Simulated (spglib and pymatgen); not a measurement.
Simulated powder pattern, Cu Kα, λ = 1.54184 Å (kinematic, ideal powder, no thermal factors, no anomalous dispersion; the 14 strongest lines at most, above 1 %, up to 2θ = 90°):

```json
[
 {"2θ (°)": "24.54", "I/Imax (%)": "1.6"},
 {"2θ (°)": "28.41", "I/Imax (%)": "100"},
 {"2θ (°)": "40.62", "I/Imax (%)": "77"},
 {"2θ (°)": "50.31", "I/Imax (%)": "27"},
 {"2θ (°)": "58.79", "I/Imax (%)": "13"},
 {"2θ (°)": "66.56", "I/Imax (%)": "35"},
 {"2θ (°)": "73.90", "I/Imax (%)": "26"},
 {"2θ (°)": "87.92", "I/Imax (%)": "8.5"}
]
```

Question: Pick the candidate that matches the pattern.
(A) SmTl, Pm-3m (No. 221), a = b = c = 3.8698 Å, α = β = γ = 90.00°
(B) SmTe, Fm-3m (No. 225), a = b = c = 6.2827 Å, α = β = γ = 90.00°
(C) SmTe2, P4/nmm, origin choice 1 (No. 129), a = b = 4.4778 Å, c = 9.0684 Å, α = β = γ = 90.00°
(D) TePb, Fm-3m (No. 225), a = b = c = 6.5418 Å, α = β = γ = 90.00°

Answer: B, SmTe, Fm-3m (No. 225), a = b = c = 6.2827 Å, α = β = γ = 90.00°

Other candidates: SmTe2, DFT-relaxed, Materials Project mp-1019266; SmTl, DFT-relaxed, Materials Project mp-11568; TePb, DFT-relaxed, Materials Project mp-19717.

Coordinates from mp-342 of the Materials Project (computed, not measured). (spglib and pymatgen; tolerance 0.01 Å.)
